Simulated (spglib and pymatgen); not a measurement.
**BAsPbO₅: a form to analyse**

```
BAsPbO5
1.0
    7.26579     0.00000     0.00000
   -3.63290     6.29236     0.00000
    0.00000     0.00000     7.01247
B As Pb O
3 3 3 15
Direct
  0.10560   0.09340   0.56640
  0.90660   0.01220   0.89973
  0.98780   0.89440   0.23307
  0.00180   0.40510   0.71120
  0.59490   0.59670   0.04453
  0.40330   0.99820   0.37787
  0.39600   0.99840   0.87760
  0.00160   0.39760   0.21093
  0.60240   0.60400   0.54427
  0.99360   0.04300   0.09150
  0.95700   0.95060   0.42483
  0.04940   0.00640   0.75817
  0.15660   0.59110   0.87360
  0.40890   0.56550   0.20693
  0.43450   0.84340   0.54027
  0.81770   0.66450   0.19130
  0.33550   0.15320   0.52463
  0.84680   0.18230   0.85797
  0.53930   0.39830   0.88950
  0.60170   0.14100   0.22283
  0.85900   0.46070   0.55617
  0.68210   0.81650   0.88930
  0.18350   0.86560   0.22263
  0.13440   0.31790   0.55597
```

Problem. Give the reciprocal lattice vectors (with 2π) and the volume of the Brillouin zone.

Solution. rows in 1/Å:
```
0.8648  0.4993  0.0000
0.0000  0.9985  0.0000
0.0000  0.0000  0.8960
```

Zone volume 0.7737 Å⁻³.

Problem. How many irreducible k-points remain of a Γ-centred 5×5×5 mesh, with time reversal?

Solution. 23 of 125.

Problem. Which high-symmetry points and path would a band plot use?

Solution. Several could match; the one computed here: the path of Hinuma et al. (seekpath, lattice type hP1): Γ–M, M–K, K–Γ, Γ–A, A–L, L–H, H–A, L–M, H–K, K–H_2.

| point | k1 | k2 | k3 |
|---|---|---|---|
| Γ | 0.0000 | 0.0000 | 0.0000 |
| M | 0.5000 | 0.0000 | 0.0000 |
| K | 0.3333 | 0.3333 | 0.0000 |
| A | 0.0000 | 0.0000 | 0.5000 |
| L | 0.5000 | 0.0000 | 0.5000 |
| H | 0.3333 | 0.3333 | 0.5000 |
| H_2 | 0.3333 | 0.3333 | -0.5000 |

The structure is the DFT-relaxed one (GGA, GGA+U or r2SCAN) of Materials Project entry mp-22430. Analysis: spglib and pymatgen, 0.01 Å.
